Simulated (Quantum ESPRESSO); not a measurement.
# BaHfO3(001), BaO on both faces: a series in the number of cells, part 15 of 16

Aim: how the results for BaHfO3(001), BaO on both faces change with the number of cells.

Quantum ESPRESSO 7.5; plane-wave DFT, PBE, GBRV ultrasoft pseudopotentials.

So far. Step 25 (Relaxation with pw.x, 5 cells): The relaxation lowers the energy by 6 meV an atom.

### 26. Ground state, 5 cells

Input file m4.f0.in:

```
&control
  prefix = 'm4.f0'
  outdir = './out'
  pseudo_dir = './pseudo'
  calculation = 'scf'
  tprnfor = .true.
  tefield = .true.
  dipfield = .true.
/
&system
  ibrav = 0
  nat = 27
  ntyp = 3
  ecutwfc = 40
  ecutrho = 200
  occupations = 'fixed'
  edir = 3
  emaxpos = 0.97
  eopreg = 0.04
  eamp = 0.0
  nbnd = 112
/
&electrons
  conv_thr = 1e-09
  mixing_beta = 0.4
  electron_maxstep = 120
  mixing_mode = 'plain'
/
ATOMIC_SPECIES
  Ba  137.3270  ba_pbe_v1.uspp.F.UPF
  O   15.9990  o_pbe_v1.2.uspp.F.UPF
  Hf  178.4900  hf_pbe_v1.uspp.F.UPF
CELL_PARAMETERS angstrom
  4.20402568300000 0.00000000000000 0.00000000000000
  0.00000000000000 4.20402568300000 0.00000000000000
  0.00000000000000 0.00000000000000 37.03546435023809
ATOMIC_POSITIONS crystal
  Ba  0.000000000000 0.000000000000 0.219569784800
  O   0.500000000000 0.500000000000 0.216274096800
  Hf  0.500000000000 0.500000000000 0.271464619900
  O   0.500000000000 0.000000000000 0.272219791200
  O   0.000000000000 0.500000000000 0.272219791200
  Ba  0.000000000000 0.000000000000 0.330406892800
  O   0.500000000000 0.500000000000 0.329648745100
  Hf  0.500000000000 0.500000000000 0.386238704400
  O   0.500000000000 0.000000000000 0.386378399500
  O   0.000000000000 0.500000000000 0.386378399500
  Ba  0.000000000000 0.000000000000 0.443325913100
  O   0.500000000000 0.500000000000 0.443216260300
  Hf  0.500000000000 0.500000000000 0.500000000000
  O   0.500000000000 0.000000000000 0.500000000000
  O   0.000000000000 0.500000000000 0.500000000000
  Ba  0.000000000000 0.000000000000 0.556674086900
  O   0.500000000000 0.500000000000 0.556783739700
  Hf  0.500000000000 0.500000000000 0.613761295600
  O   0.500000000000 0.000000000000 0.613621600500
  O   0.000000000000 0.500000000000 0.613621600500
  Ba  0.000000000000 0.000000000000 0.669593107200
  O   0.500000000000 0.500000000000 0.670351254900
  Hf  0.500000000000 0.500000000000 0.728535380100
  O   0.500000000000 0.000000000000 0.727780208800
  O   0.000000000000 0.500000000000 0.727780208800
  Ba  0.000000000000 0.000000000000 0.780430215200
  O   0.500000000000 0.500000000000 0.783725903200
K_POINTS automatic
  4 4 1 0 0 0
```

The run is started by

```bash
OMP_NUM_THREADS=1 mpirun -n 8 pw.x -nk 1 -in m4.f0.in > m4.f0.out
```

Output:

```text
[banner, memory and clock lines left out]
Program PWSCF v.7.5 starts
[...]
number of electrons       =       216.00
     number of Kohn-Sham states=          112
     kinetic-energy cutoff     =      40.0000  Ry
     charge density cutoff     =     200.0000  Ry
[...]
number of k points=    10
[...]
Dense  grid:   210815 G-vectors     FFT dimensions: (  36,  36, 320)
[...]
negative rho (up, down):  1.164E+00 0.000E+00
[...]
Starting wfcs are  207 randomized atomic wfcs
[...]
negative rho (up, down):  1.041E+00 0.000E+00
[...]
estimated scf accuracy    <     923.07342783 Ry
[...]
negative rho (up, down):  8.913E-01 0.000E+00
[...]
estimated scf accuracy    <   39419.92766562 Ry
[...]
negative rho (up, down):  8.763E-01 0.000E+00
[...]
estimated scf accuracy    <   34584.17054512 Ry
[...]
negative rho (up, down):  8.100E-01 0.000E+00
[...]
estimated scf accuracy    <   82885.77515609 Ry
[...]
negative rho (up, down):  8.005E-01 0.000E+00
[...]
estimated scf accuracy    <    3793.58895353 Ry
[...]
negative rho (up, down):  8.005E-01 0.000E+00
[...]
estimated scf accuracy    <    2386.42362885 Ry
[...]
negative rho (up, down):  8.924E-01 0.000E+00
[...]
estimated scf accuracy    <     726.58122745 Ry
[...]
negative rho (up, down):  9.058E-01 0.000E+00
[...]
estimated scf accuracy    <      15.88727092 Ry
[...]
negative rho (up, down):  9.643E-01 0.000E+00
[...]
estimated scf accuracy    <      10.09641075 Ry
[...]
negative rho (up, down):  1.043E+00 0.000E+00
[...]
estimated scf accuracy    <     458.58735756 Ry
[...]
negative rho (up, down):  1.116E+00 0.000E+00
[...]
estimated scf accuracy    <     587.97998045 Ry
[...]
negative rho (up, down):  1.050E+00 0.000E+00
[...]
estimated scf accuracy    <      63.27706816 Ry
[...]
negative rho (up, down):  1.107E+00 0.000E+00
[...]
estimated scf accuracy    <      77.36182301 Ry
[...]
negative rho (up, down):  1.085E+00 0.000E+00
[...]
estimated scf accuracy    <       2.49814361 Ry
[...]
negative rho (up, down):  1.093E+00 0.000E+00
[...]
estimated scf accuracy    <       1.91931799 Ry
[...]
negative rho (up, down):  1.107E+00 0.000E+00
[...]
estimated scf accuracy    <       0.45173133 Ry
[...]
negative rho (up, down):  1.124E+00 0.000E+00
[...]
estimated scf accuracy    <       0.13589754 Ry
[...]
negative rho (up, down):  1.114E+00 0.000E+00
[...]
estimated scf accuracy    <       0.07662565 Ry
[...]
negative rho (up, down):  1.111E+00 0.000E+00
[...]
estimated scf accuracy    <       0.05358168 Ry
[...]
negative rho (up, down):  1.118E+00 0.000E+00
[...]
estimated scf accuracy    <       0.03997829 Ry
[...]
negative rho (up, down):  1.127E+00 0.000E+00
[...]
estimated scf accuracy    <       0.03017819 Ry
[...]
negative rho (up, down):  1.128E+00 0.000E+00
[...]
estimated scf accuracy    <       0.01795446 Ry
[...]
negative rho (up, down):  1.120E+00 0.000E+00
[...]
estimated scf accuracy    <       0.01112597 Ry
[...]
negative rho (up, down):  1.111E+00 0.000E+00
[...]
estimated scf accuracy    <       0.00096800 Ry
[...]
negative rho (up, down):  1.106E+00 0.000E+00
[...]
estimated scf accuracy    <       0.00108876 Ry
[...]
negative rho (up, down):  1.106E+00 0.000E+00
[...]
estimated scf accuracy    <       0.00010574 Ry
[...]
negative rho (up, down):  1.106E+00 0.000E+00
[...]
estimated scf accuracy    <       0.00000968 Ry
[...]
negative rho (up, down):  1.106E+00 0.000E+00
[...]
estimated scf accuracy    <       0.00000213 Ry
[...]
negative rho (up, down):  1.106E+00 0.000E+00
[...]
estimated scf accuracy    <       0.00000045 Ry
[...]
negative rho (up, down):  1.106E+00 0.000E+00
[...]
estimated scf accuracy    <       0.00000008 Ry
[...]
negative rho (up, down):  1.106E+00 0.000E+00
[...]
estimated scf accuracy    <       0.00000002 Ry
[...]
negative rho (up, down):  1.106E+00 0.000E+00
[...]
Total length         67.1874 bohr
[...]
estimated scf accuracy    <          2.6E-09 Ry
[...]
negative rho (up, down):  1.106E+00 0.000E+00
[...]
Computed dipole along edir(3) :
        Dipole                0.0001 Ry au,          0.0004 Debye
        Dipole field          0.0000 Ry au,
        Potential amp.       -0.0001 Ry
        Total length         67.1874 bohr
[...]
highest occupied, lowest unoccupied level (ev):     4.7244    7.1971
!    total energy              =   -1737.42974912 Ry
     estimated scf accuracy    <          9.0E-10 Ry
[...]
one-electron contribution =  -16721.58919485 Ry
     hartree contribution      =    8448.25708888 Ry
     xc contribution           =    -663.52957454 Ry
     ewald contribution        =    7199.43193139 Ry
     electric field correction =       0.00000000 Ry
     convergence has been achieved in  33 iterations
     negative rho (up, down):  1.106E+00 0.000E+00
[...]
Total force =     0.000106     Total SCF correction =     0.000100
[...]
```

Wall time 8.2 min (8 MPI ranks of Arm Neoverse V2, shared host); peak memory 2.3 GiB; 65 min of CPU time.

Read from the output:

* dipole along the normal: 8.33e-5 e·Å
* conduction bottom, on the run's zero: 7.197 eV
* gap by band count: 2.473 eV

### 27. Self-consistent run, 5 cells: field 0.1 V/Å

m4.f1.in is the input of step 26 with these lines changed:

```diff
@@ -1,3 +1,3 @@
 &control
-  prefix = 'm4.f0'
+  prefix = 'm4.f1'
   outdir = './out'
@@ -19,3 +19,3 @@
   eopreg = 0.04
-  eamp = 0.0
+  eamp = 0.00194469
   nbnd = 112
@@ -27,2 +27,3 @@
   mixing_mode = 'plain'
+  startingpot = 'file'
 /
```

The run is started by

```bash
cp -r out/m4.f0.save out/m4.f1.save
OMP_NUM_THREADS=1 mpirun -n 8 pw.x -nk 1 -in m4.f1.in > m4.f1.out
```

Output:

```text
[banner, memory and clock lines left out]
Program PWSCF v.7.5 starts
[...]
number of electrons       =       216.00
     number of Kohn-Sham states=          112
     kinetic-energy cutoff     =      40.0000  Ry
     charge density cutoff     =     200.0000  Ry
[...]
number of k points=    10
[...]
Dense  grid:   210815 G-vectors     FFT dimensions: (  36,  36, 320)
[...]
The initial density is read from file :
[...]
negative rho (up, down):  1.106E+00 0.000E+00
[...]
Starting wfcs are  207 randomized atomic wfcs
[...]
negative rho (up, down):  1.106E+00 0.000E+00
[...]
estimated scf accuracy    <       0.01241444 Ry
[...]
negative rho (up, down):  1.106E+00 0.000E+00
[...]
estimated scf accuracy    <       0.00974507 Ry
[...]
negative rho (up, down):  1.106E+00 0.000E+00
[...]
estimated scf accuracy    <       0.00017231 Ry
[...]
negative rho (up, down):  1.106E+00 0.000E+00
[...]
estimated scf accuracy    <       0.00001422 Ry
[...]
negative rho (up, down):  1.106E+00 0.000E+00
[...]
estimated scf accuracy    <       0.00000155 Ry
[...]
negative rho (up, down):  1.106E+00 0.000E+00
[...]
estimated scf accuracy    <       0.00000137 Ry
[...]
negative rho (up, down):  1.106E+00 0.000E+00
[...]
estimated scf accuracy    <       0.00000008 Ry
[...]
negative rho (up, down):  1.106E+00 0.000E+00
[...]
estimated scf accuracy    <       0.00000028 Ry
[...]
negative rho (up, down):  1.106E+00 0.000E+00
[...]
estimated scf accuracy    <          6.6E-09 Ry
[...]
negative rho (up, down):  1.106E+00 0.000E+00
[...]
estimated scf accuracy    <       0.00000001 Ry
[...]
negative rho (up, down):  1.106E+00 0.000E+00
[...]
Computed dipole along edir(3) :
        Dipole                0.3502 Ry au,          0.8902 Debye
        Dipole field          0.0010 Ry au,
        E field amplitude [Ha a.u.]:  1.9447E-03
        Potential amp.        0.1274 Ry
        Total length         67.1874 bohr
[...]
highest occupied, lowest unoccupied level (ev):     4.8621    6.8202
!    total energy              =   -1737.43043033 Ry
     estimated scf accuracy    <          1.2E-10 Ry
[...]
one-electron contribution =  -16721.57702389 Ry
     hartree contribution      =    8448.24506906 Ry
     xc contribution           =    -663.52939369 Ry
     ewald contribution        =    7199.43193139 Ry
     electric field correction =      -0.00101321 Ry
     convergence has been achieved in  11 iterations
     negative rho (up, down):  1.106E+00 0.000E+00
[...]
Total force =     0.015694     Total SCF correction =     0.000036
[...]
```

Elapsed: 2.2 min, on 8 MPI ranks; peak memory 2.3 GiB.

Numbers from this step:

- free energy: -23638.9453 eV
- dipole along the normal: 0.1853 e·Å
- valence top, on the run's zero: 4.862 eV
- conduction bottom, on the run's zero: 6.820 eV
- gap by band count: 1.958 eV

[end of part 15 of 16]

[Logs are printed without paths, hosts, clocks, repeated set-up lines and the standing remarks that a program may print on its own settings, such as how far it seeks lower states.]

[Hosts, paths, dates, database ids (printed as entryN), source tags and the programs' standing remarks are cut or masked in the printed files.]

[Maps of the electrostatic potential energy from the unnamed code leave out the sawtooth potential of an applied field or a dipole correction, so their vacuum need not be flat; planar profiles and work functions include it.]
